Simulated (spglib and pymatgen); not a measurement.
## ScGaO3 in P6₃cm

Space group P6₃cm (No. 185); a = b = 5.7347 Å, c = 11.5319 Å, α = β = 90.00°, γ = 120.00°

| atom | site | symmetry | x | y | z |
|---|---|---|---|---|---|
| Sc | 4b | 3.. | 0.3333 | 0.6667 | 0.2378 |
| Sc | 2a | 3.m | 0.0000 | 0.0000 | 0.2764 |
| Ga | 6c | ..m | 0.3340 | 0.3340 | 0.5033 |
| O | 6c | ..m | 0.3055 | 0.3055 | 0.6704 |
| O | 6c | ..m | 0.3617 | 0.3617 | 0.3383 |
| O | 4b | 3.. | 0.3333 | 0.6667 | 0.0248 |
| O | 2a | 3.m | 0.0000 | 0.0000 | 0.4770 |

**Question.** What layers does a cut along (001) meet, and what is the surface unit cell?

**Answer.** Surface mesh 5.735 Å × 5.735 Å, angle 120.0°, area 28.48 Å². The stacking repeats (up to a lateral shift) every 11.532 Å. Layers (atoms within 0.1 Å grouped), per mesh:

```tsv
layer	height (Å)	atoms	formal charge	gap to next (Å)
1	0.00	O3	-6	0.78
2	0.78	Sc2	+6	0.45
3	1.22	Sc	+3	0.71
4	1.94	O3	-6	1.60
5	3.54	O	-2	0.30
6	3.84	Ga3	+9	0.25
7	4.09	O2	-4	1.68
8	5.77	O3	-6	0.78
9	6.54	Sc2	+6	0.45
10	6.99	Sc	+3	0.71
11	7.70	O3	-6	1.60
12	9.30	O	-2	0.30
13	9.61	Ga3	+9	0.25
14	9.85	O2	-4	1.68
```

With formal charges Sc +3, Ga +3, O -2: every repeat unit of whole layers carries a dipole, Tasker type III (polar); the ideal cut needs charge compensation.

Structure: Materials Project mp-769079, relaxed with DFT. Worked out with spglib and pymatgen to 0.01 Å.
